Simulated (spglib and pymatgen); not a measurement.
Space group I4/mmm (No. 139); a = b = 4.0837 Å, c = 13.6575 Å, α = β = γ = 90.00°

```tsv
atom	site	symmetry	x	y	z
Rb	4e	4mm	0.0000	0.0000	0.3535
Ni	2a	4/mmm	0.0000	0.0000	0.0000
F	4c	mmm.	0.0000	0.5000	0.0000
F	4e	4mm	0.0000	0.0000	0.1462
```

Problem. Describe the stacking of atomic layers parallel to (101) and the surface mesh of an ideal cut.

Solution. Surface mesh 4.084 Å × 7.414 Å, angle 106.0°, area 29.11 Å². The stacking repeats (up to a lateral shift) every 3.913 Å. Layers (atoms within 0.1 Å grouped), per mesh:

```csv
layer,height (Å),atoms,formal charge,gap to next (Å)
1,0.00,Rb,+1,0.57
2,0.57,F,-1,0.57
3,1.15,Rb,+1,0.81
4,1.96,F,-1,0.57
5,2.53,F Ni,+1,0.57
6,3.10,F,-1,0.81
```

With formal charges Rb +1, Ni +2, F -1: every repeat unit of whole layers carries a dipole, Tasker type III (polar); the ideal cut needs charge compensation.

Coordinates from mp-561317 of the Materials Project (computed, not measured). (spglib and pymatgen; tolerance 0.01 Å.)
